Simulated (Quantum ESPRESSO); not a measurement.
## Input and output of a self-consistent single point for LiI (Fm-3m, 2 atoms in the cell) (Quantum ESPRESSO)

Computed with PBE, PseudoDojo standard norm-conserving (PBE) pseudopotentials (plane waves; Quantum ESPRESSO).

The input file:

```fortran
&control
  calculation = 'scf',
  outdir = './tmp/',
  pseudo_dir = './',
  tprnfor = .true.,
  tstress = .true.,
/
&system
  ibrav = 0,
  nat = 2,
  ntyp = 2,
  ecutwfc = 75,
  occupations = 'smearing',
  smearing = 'fd',
  degauss = 0.0036749,
/
&electrons
  conv_thr = 1.0d-10,
  mixing_beta = 0.4,
/
ATOMIC_SPECIES
Li     6.9400  Li.upf
I    126.9045  I.upf
CELL_PARAMETERS bohr
   0.0000000000     5.6347626817     5.6347626817
   5.6347626817     0.0000000000     5.6347626817
   5.6347626817     5.6347626817     0.0000000000
ATOMIC_POSITIONS alat
Li    0.0000000000    0.0000000000    0.0000000000
I     0.7071067812    0.7071067812    0.7071067812
K_POINTS automatic
8 8 8  0 0 0
```

Log, with long lists cut:

```
     Message from routine setup:
     using ibrav=0 with symmetry is DISCOURAGED, use correct ibrav instead
     G-vector sticks info
     --------------------
     sticks:   dense  smooth     PW     G-vecs:    dense   smooth      PW
     Sum        1303    1303    379                31283    31283    4957

     bravais-lattice index     =            0
     lattice parameter (alat)  =       7.9688  a.u.
     unit-cell volume          =     357.8136 (a.u.)^3
     number of atoms/cell      =            2
     number of atomic types    =            2
     number of electrons       =        10.00
     number of Kohn-Sham states=            9
     kinetic-energy cutoff     =      75.0000  Ry
     charge density cutoff     =     300.0000  Ry
     scf convergence threshold =      1.0E-10
     mixing beta               =       0.4000
     number of iterations used =            8  plain     mixing
     Exchange-correlation= PBE
                           (   1   4   3   4   0   0   0)

     crystal axes: (cart. coord. in units of alat)
               a(1) = (   0.000000   0.707107   0.707107 )
               a(2) = (   0.707107   0.000000   0.707107 )
               a(3) = (   0.707107   0.707107   0.000000 )

     reciprocal axes: (cart. coord. in units 2 pi/alat)
               b(1) = ( -0.707107  0.707107  0.707107 )
               b(2) = (  0.707107 -0.707107  0.707107 )
               b(3) = (  0.707107  0.707107 -0.707107 )

     ./Li.upf
     Pseudo is Norm-conserving, Zval =  3.0
     Using radial grid of 1944 points,  4 beta functions with:

     ./I.upf
     Pseudo is Norm-conserving + core correction, Zval =  7.0
     Using radial grid of 1188 points,  8 beta functions with:

     atomic species   valence    mass     pseudopotential
     Li                3.00     6.94000     Li( 1.00)
     I                 7.00   126.90450     I ( 1.00)

     48 Sym. Ops., with inversion, found

   Cartesian axes

     site n.     atom                  positions (alat units)
         1        Li     tau(   1) = (   0.0000000   0.0000000   0.0000000  )
         2        I      tau(   2) = (   0.7071068   0.7071068   0.7071068  )

     number of k points=    29  Fermi-Dirac smearing, width (Ry)=  0.0037
                       cart. coord. in units 2pi/alat
        k(    1) = (   0.0000000   0.0000000   0.0000000), wk =   0.0039062
        k(    2) = (   0.0883883   0.0883883  -0.0883883), wk =   0.0312500
        k(    3) = (   0.1767767   0.1767767  -0.1767767), wk =   0.0312500
   [... 26 lines left out ...]

     Dense  grid:    31283 G-vectors     FFT dimensions: (  45,  45,  45)

     Initial potential from superposition of free atoms

     starting charge       9.9954, renormalised to      10.0000

     Self-consistent Calculation

     iteration #  1     ecut=    75.00 Ry     beta= 0.40
     Davidson diagonalization with overlap
     ethr =  1.00E-02,  avg # of iterations =  5.4

     Threshold (ethr) on eigenvalues was too large:
     Diagonalizing with lowered threshold

     Davidson diagonalization with overlap
     ethr =  5.22E-05,  avg # of iterations =  5.3

     total energy              =     -40.46063305 Ry
     estimated scf accuracy    <       0.00517874 Ry

     iteration #  2     ecut=    75.00 Ry     beta= 0.40
     Davidson diagonalization with overlap
     ethr =  5.18E-05,  avg # of iterations =  1.0

     total energy              =     -40.46118867 Ry
     estimated scf accuracy    <       0.00113255 Ry

     iteration #  3     ecut=    75.00 Ry     beta= 0.40
     Davidson diagonalization with overlap
     ethr =  1.13E-05,  avg # of iterations =  2.5

     total energy              =     -40.46136679 Ry
     estimated scf accuracy    <       0.00009820 Ry

   [... 3 blocks of this kind left out ...]

     iteration #  7     ecut=    75.00 Ry     beta= 0.40
     Davidson diagonalization with overlap
     ethr =  9.21E-11,  avg # of iterations =  3.9

     total energy              =     -40.46138507 Ry
     estimated scf accuracy    <          7.9E-10 Ry

     iteration #  8     ecut=    75.00 Ry     beta= 0.40
     Davidson diagonalization with overlap
     ethr =  7.90E-12,  avg # of iterations =  2.6

     End of self-consistent calculation

          k = 0.0000 0.0000 0.0000 (  3839 PWs)   bands (ev):

   -42.5107  -8.9593   2.7765   2.7765   2.7765   7.1333  11.1046  11.1046
    12.3922

          k = 0.0884 0.0884-0.0884 (  3888 PWs)   bands (ev):

   -42.5106  -8.8870   2.1339   2.7298   2.7298   7.6307  10.5906  10.9428
    10.9431

   [... 27 blocks of this kind left out ...]

     the Fermi energy is     4.9342 ev

!    total energy              =     -40.46138507 Ry
     estimated scf accuracy    <          3.1E-11 Ry
     smearing contrib. (-TS)   =       0.00000000 Ry
     internal energy E=F+TS    =     -40.46138507 Ry

     The total energy is F=E-TS. E is the sum of the following terms:
     one-electron contribution =      -6.76412508 Ry
     hartree contribution      =       5.33552101 Ry
     xc contribution           =     -11.37493638 Ry
     ewald contribution        =     -27.65784462 Ry

     convergence has been achieved in   8 iterations

     Forces acting on atoms (cartesian axes, Ry/au):

     atom    1 type  1   force =     0.00000000    0.00000000    0.00000000
     atom    2 type  2   force =     0.00000000    0.00000000    0.00000000

     Total force =     0.000000     Total SCF correction =     0.000000

          total   stress  (Ry/bohr**3)                   (kbar)     P=        5.80
   0.00003941  -0.00000000  -0.00000000            5.80       -0.00       -0.00
  -0.00000000   0.00003941  -0.00000000           -0.00        5.80       -0.00
  -0.00000000  -0.00000000   0.00003941           -0.00       -0.00        5.80

   JOB DONE.
```

The run converged in 8 iterations.

The starting cell comes from a database of computed structures (which also holds hypothetical and non-ambient phases and stackings), without a prior relaxation at this level. Its lattice was rescaled by a random factor within 2.5 % of one.
